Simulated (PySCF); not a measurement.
Gas-phase reaction: H₃SiOCH₃ + (CH₃)₃SiH = CH₃CHO (ethanal) + 2 CH₃SiH₃

Method: PySCF energies (xtb for GFN2) plus ideal-gas RRHO corrections (1 bar). † marks an energy on the PBE0/def2-TZVP geometry and frequencies; other levels use their own. CCSD(T) freezes the core. 6-31G* has spherical d functions here. All species are closed-shell singlets. B3LYP is the form with VWN-RPA correlation. CCSD(T) isn't extrapolated to the basis-set limit. The harmonic model lacks anharmonicity and excited electronic states, which grow with temperature; levels with a mode under 35 cm⁻¹ are left out. Internal rotation in H₃SiOCH₃, (CH₃)₃SiH, CH₃CHO (ethanal), CH₃SiH₃ is treated as a harmonic vibration of one conformer, which makes the entropy rough.

ΔH° and ΔS° at 298 K: B3LYP/6-31G* 139 kJ, 145 J/K; CCSD(T)/def2-SVP† 133 kJ, 143 J/K; GFN2-xTB 174 kJ, 140 J/K.

Q: With the heat capacities included, give log10 K (1 bar) at 500, 800, 1000, 1800, 2500 K from B3LYP/6-31G*, CCSD(T)/def2-SVP†, GFN2-xTB.

A: 
```csv
T (K),B3LYP/6-31G*,CCSD(T)/def2-SVP†,GFN2-xTB
500,-7.0,-6.5,-10.9
800,-1.6,-1.4,-4.2
1000,0.1,0.3,-2.0
1800,3.1,3.1,1.9
2500,4.1,4.0,3.1
```
